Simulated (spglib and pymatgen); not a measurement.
# NbCoAs: one structure

An unreduced description of a crystal follows.

```
CELL_PARAMETERS angstrom
     -5.25337     2.80250    -7.41871
     -0.26810    -3.53478    -1.14545
     -1.34649     1.76780     6.97614
ATOMIC_POSITIONS crystal
  As 0.91687 0.59367 0.50009
  As 0.17409 0.35089 0.25731
  As 0.41687 0.65707 0.06349
  As 0.67409 0.41429 0.82071
  Co 0.73154 0.84060 0.24702
  Co 0.85942 0.16736 0.07378
  Co 0.23154 0.03948 0.94590
  Co 0.35942 0.96848 0.37490
  Nb 0.62532 0.56034 0.46676
  Nb 0.96564 0.44762 0.85404
  Nb 0.12532 0.10730 0.51372
  Nb 0.46564 0.90066 0.80708
```

### Question
Determine the space group and list the independent atoms.

### Answer
Orthorhombic, point group mmm, Pearson symbol oP12; the primitive cell holds 12 atoms. Sites, in one of the equivalent choices of origin:

Space group Pnma (No. 62); a = 6.303 Å, b = 3.725 Å, c = 7.125 Å, α = β = γ = 90.00°

```tsv
atom	site	symmetry	x	y	z
Nb	4c	.m.	0.0235	0.2500	0.1702
Co	4c	.m.	0.1506	0.2500	0.5639
As	4c	.m.	0.2183	0.7500	0.3786
```

Coordinates from mp-1101967 of the Materials Project (computed, not measured). Worked out with spglib and pymatgen to 0.01 Å.
